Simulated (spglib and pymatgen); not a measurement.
Space group Cmcm (No. 63); a = 5.0763 Å, b = 8.8894 Å, c = 8.4480 Å, α = 90.00°, β = 90.00°, γ = 90.00°

```tsv
atom	site	symmetry	x	y	z
Rb	4c	m2m	0.0000	0.1603	0.7500
```

In the conventional cell, repeated periodically, the Rb atom at (0.0000, 0.1603, 0.7500) of the first cell is removed; no atom relaxes.

### Question
Which space group has the crystal after this change?

### Answer
Orthorhombic, point group mm2 (order 4, from 8), Pearson symbol oP3. Geometry alone; nothing is said of energy. Sites in one of the equivalent settings:

Space group Pmm2 (No. 25); a = 5.0763 Å, b = 8.4480 Å, c = 8.8894 Å, α = 90.00°, β = 90.00°, γ = 90.00°

| atom | site | symmetry | x | y | z |
|---|---|---|---|---|---|
| Rb | 1d | mm2 | 0.5000 | 0.5000 | 0.6603 |
| Rb | 1c | mm2 | 0.5000 | 0.0000 | 0.3397 |
| Rb | 1b | mm2 | 0.0000 | 0.5000 | 0.1603 |

Structure: Materials Project mp-975204, relaxed with DFT. By spglib and pymatgen, symprec 0.01 Å.
